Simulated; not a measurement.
Worked example: self-consistent single point of ZnF2 (P4_2/mnm, 6 atoms in the cell) in the unnamed code

Method of the run: PBE, PAW files (plane waves; the unnamed code).

This input was run:

Input for the unnamed code:
```yaml
crystal:
  lattice:
    - [4.76925100, 0.00000000, 0.00000000]
    - [0.00000000, 4.76925100, 0.00000000]
    - [0.00000000, 0.00000000, 3.17706400]
  atoms:
    - { symbol: Zn, position: [0.50000000, 0.50000000, 0.50000000] }
    - { symbol: Zn, position: [0.00000000, 0.00000000, 0.00000000] }
    - { symbol: F, position: [0.69686000, 0.69686000, 0.00000000] }
    - { symbol: F, position: [0.30314000, 0.30314000, 0.00000000] }
    - { symbol: F, position: [0.80314000, 0.19686000, 0.50000000] }
    - { symbol: F, position: [0.19686000, 0.80314000, 0.50000000] }
kpoints:
  mp_grid: { grid: [5, 5, 7] }
hamiltonian:
  xc: pbe
  pseudopotentials: { paw: { folder: ./paw }, kind: paw }
scf:
  occupations: { method: fermi_dirac, width: 0.02 eV }
output:
  forces: true
  eigenvalues: true
  stress: true
```

Log, with long lists cut:

```
WARN basis.ecutwfc = 420 eV, the default
WARN dft: RAYON_NUM_THREADS=1 ignored (pool sized by the plan → 1); use --threads N
Pseudopotentials: kind: paw
Pseudopotential: Zn, paw, valence charge 12
Pseudopotential: F, paw, valence charge 7
Crystal: 6 atoms, lattice volume = 72.265 Å³
Basis set: ecut = 420 eV, 1427 PW (Γ), exchange–correlation on 64×64×48 points (8 copies of the dense FFT grid, shifted against one another)
Bands: 32, of which v1, the nominal top of the filled ones, is band 26 counted from 1 (25 counted from 0)
Symmetry: 16 space group operations
Space group: P42/mnm (ITA 136), of the structure as read, at distance tolerance 4.2e-5 Å
k-points: 24 of 175
Initial density: superposition of atomic densities (chi_scale 0.1, normalization cell, long waves kept (reshape's long-wave potential 0.03 eV rms))
Initial wavefunctions: pseudopotential atomic-orbital guess
Eigensolver: davidson
Functional: x = pbe(κ = 0.804, μ = 0.2195149727645171), c = pbe(β = 0.06672455060314922)
SCF iter   1: F=—  HF=-9880.660505 eV  |F-HF|=—  |Δ(HF+E_count)|=         —  Δρ=1.98e-1  dr2=1.73e1  ethr=3.10e-3  ⟨swp⟩=6.0  Hψ=3347  notcnv=0
all-band conjugate gradients solve this SCF's bands
preconditioner: auto → Resta (q_TF=auto, 2.583 Å⁻¹)
SCF iter   2: F=—  HF=-9874.849456 eV  |F-HF|=—  |Δ(HF+E_count)|=    5.81e0  Δρ=4.22e-2  dr2=9.44e-1  ethr=3.10e-3  ⟨swp⟩=3.0  Hψ=2139  notcnv=0  defer=42
SCF iter   3: F=—  HF=-9874.269511 eV  |F-HF|=—  |Δ(HF+E_count)|=   5.80e-1  Δρ=2.43e-2  dr2=4.12e-1  ethr=1.82e-3  ⟨swp⟩=2.0  Hψ=1588  notcnv=0  defer=42
SCF iter   4: F=—  HF=-9874.177532 eV  |F-HF|=—  |Δ(HF+E_count)|=   9.20e-2  Δρ=1.12e-2  dr2=3.01e-2  ethr=7.93e-4  ⟨swp⟩=3.0  Hψ=1458  notcnv=0  defer=42
SCF iter   5: F=—  HF=-9874.219198 eV  |F-HF|=—  |Δ(HF+E_count)|=   4.17e-2  Δρ=7.22e-3  dr2=2.34e-2  ethr=5.78e-5  ⟨swp⟩=3.0  Hψ=1654  notcnv=0  defer=42
SCF iter   6: F=—  HF=-9874.210567 eV  |F-HF|=—  |Δ(HF+E_count)|=   8.63e-3  Δρ=2.16e-3  dr2=1.97e-3  ethr=4.50e-5  ⟨swp⟩=2.1  Hψ=1359  notcnv=0  defer=42
SCF iter   7: F=—  HF=-9874.210443 eV  |F-HF|=—  |Δ(HF+E_count)|=   1.24e-4  Δρ=4.84e-4  dr2=1.05e-4  ethr=3.79e-6  ⟨swp⟩=2.0  Hψ=1356  notcnv=0  defer=42
SCF iter   8: F=—  HF=-9874.210504 eV  |F-HF|=—  |Δ(HF+E_count)|=   6.12e-5  Δρ=8.30e-5  dr2=3.72e-6  ethr=2.02e-7  ⟨swp⟩=2.0  Hψ=1267  notcnv=0  defer=42
SCF iter   9: F=—  HF=-9874.210382 eV  |F-HF|=—  |Δ(HF+E_count)|=   1.22e-4  Δρ=2.09e-5  dr2=1.82e-7  ethr=7.15e-9  ⟨swp⟩=2.1  Hψ=1304  notcnv=0  defer=42
SCF iter  10: F=-9874.210382 eV  HF=-9874.210382 eV  |F-HF|=2.94e-9  |Δ(HF+E_count)|=   7.69e-8  Δρ=1.46e-6  dr2=1.16e-9  ethr=1.92e-10  ⟨swp⟩=10.4  Hψ=3633  notcnv=0
SCF 1 converged in 10 iterations: F = -9874.210382 eV  dr2 = 1.16e-9
SCF converged after 10 iterations
Free energy (F): -9874.210382 eV
Harris-Foulkes:  -9874.210382 eV  (|F-HF|=2.94e-9)
Internal energy: -9874.210382 eV  (E = F + TS)
E sigma→0 (E₀):  -9874.210382 eV
Fermi energy:    4.852900 eV
--- Per-component energies (eV) ---
  E_band       = -125.627705
  E_kinetic    = 1078.935040
  E_local      = -6307.371475  (includes V_loc(G=0)·N_el)
  E_nonlocal   = 2009.075488
  E_hartree    = 2367.006799
  E_xc         = -460.504807
  E_vxc        = -491.355443  (∫ρ·V_xc dr)
  E_paw        = -4626.428356  (= ΣΔE_a)
  E_vpaw       = -1148.927234  (= ΣTr[D̂ρ^β])
  E_aug_tail   = 0.002028  (compensation charges beyond the density's cutoff)
  E_ewald      = -3934.925098
  E_smearing   = -0.000000  (= −TS)
  E_closure    = -0.000000  (closes the sum)
  Σ components = -9874.210382   (vs F -9874.210382, Δ=0.00e0)
--- Forces (eV/Å), atoms counted from 1 ---
  atom   1  Zn     0.00000000    -0.00000000    -0.00000000
  atom   2  Zn     0.00000000    -0.00000000    -0.00000000
  atom   3  F     -0.02690153    -0.02690153     0.00000000
  atom   4  F      0.02690153     0.02690153    -0.00000000
  atom   5  F      0.02690153    -0.02690153     0.00000000
  atom   6  F     -0.02690153     0.02690153    -0.00000000
  max |Σ_I F_I| component: 1.39e-17 eV/Å
--- Stress (GPa, compression-positive) ---
        1.222932       0.000000       0.000000
        0.000000       1.222932       0.000000
        0.000000       0.000000       0.926500
  P = ⅓ Tr σ = 1.1241 GPa (11.241 kbar)
  The stress holds the Pulay correction. Without it, at fixed plane waves, as pw.x and ABINIT print it: P = 0.5946 GPa
--- Band table (eV; the first three rows and the last of 24) ---
  k-point 0: bands = ["-18.3913", "-17.6917", "-17.6917", "-17.6475", "-2.7196", "-1.9535", "-1.2372", "-1.2372", "-1.1210", "0.0496", "0.0496", "0.0570", "0.1245", "0.1649", "0.1649", "0.1789", "0.2203", "0.5976", "1.2990", "1.5615", "1.8028", [...]
  k-point 1: bands = ["-18.3305", "-17.6826", "-17.6826", "-17.6566", "-2.5640", "-1.8903", "-1.2595", "-1.2595", "-1.0155", "-0.3773", "-0.0434", "0.0500", "0.0500", "0.1242", "0.2126", "0.2203", "0.2203", "0.9342", "1.0099", "1.5489", "1.8051", [...]
  k-point 2: bands = ["-18.1711", "-17.6986", "-17.6618", "-17.6618", "-2.1566", "-1.7484", "-1.2125", "-1.2125", "-1.0223", "-0.7301", "-0.4995", "-0.1921", "-0.1921", "0.0926", "0.1963", "0.4452", "0.4452", "0.5173", "1.3853", "1.5236", "1.7628", [...]
  k-point 23: bands = ["-17.8610", "-17.8407", "-17.6807", "-17.6743", "-1.9747", "-1.9020", "-1.3867", "-1.2705", "-1.1457", "-0.9331", "-0.6902", "-0.5844", "-0.0679", "-0.0359", "0.2681", "0.2792", "0.5594", "0.6546", "1.3620", "1.6097", [...]
```

The run converged in 10 iterations.

The starting cell comes from a database of computed structures (which also holds hypothetical and non-ambient phases and stackings), without a prior relaxation at this level. Its lattice was rescaled by a random factor within 2.5 % of one. The unnamed code's pressure includes its estimate of the finite-basis (Pulay) stress. Without the estimate this run gives 0.59 GPa.
